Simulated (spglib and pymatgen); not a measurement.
Total pair distribution g(r) of the ideal crystal, all pairs weighted alike, broadened by a Gaussian of σ = 0.08 Å:

```
r (Å) | g(r)
      2.8 |  0.00
      2.9 |  0.14
      3.0 | #### 1.23
      3.1 | ############## 4.09
      3.2 | ############################## 8.76
      3.3 | ###################### 6.42
      3.4 | #### 1.07
      3.5 |  0.04
      3.6 |  0.00
      3.7 |  0.00
      3.8 |  0.00
      3.9 |  0.00
      4.0 |  0.00
      4.1 |  0.00
      4.2 |  0.00
      4.3 |  0.10
      4.4 | ### 0.79
      4.5 | ####### 1.95
      4.6 | ####### 1.96
      4.7 | ## 0.59
      4.8 |  0.04
      4.9 |  0.01
      5.0 | # 0.16
      5.1 | ## 0.46
      5.2 | # 0.28
      5.3 |  0.07
      5.4 | ## 0.61
      5.5 | ########### 3.19
      5.6 | ################## 5.39
      5.7 | ######## 2.46
      5.8 | # 0.28
      5.9 | # 0.34
      6.0 | ###### 1.64
```

To which candidate does the pair distribution belong?
(A) ZrO2, P4₂/nmc, origin choice 1 (No. 137), a = b = 3.6002 Å, c = 5.2252 Å, α = β = γ = 90.00°
(B) ZrSi, Cmcm (No. 63), a = 3.7714 Å, b = 9.9472 Å, c = 3.7568 Å, α = β = γ = 90.00°
(C) MgZr2, R-3m, hexagonal axes (No. 166), a = b = 3.2330 Å, c = 23.3295 Å, α = β = 90.00°, γ = 120.00°
(D) MgO, Fm-3m (No. 225), a = b = c = 4.1940 Å, α = β = γ = 90.00°

C, MgZr2, R-3m, hexagonal axes (No. 166), a = b = 3.2330 Å, c = 23.3295 Å, α = β = 90.00°, γ = 120.00°

Other candidates: MgO, DFT-relaxed, Materials Project mp-1265; ZrSi, DFT-relaxed, Materials Project mp-11322; ZrO2, DFT-relaxed, Materials Project mp-2574.

The structure is the DFT-relaxed one (GGA, GGA+U or r2SCAN) of Materials Project entry mp-1061732. (spglib and pymatgen; tolerance 0.01 Å.)
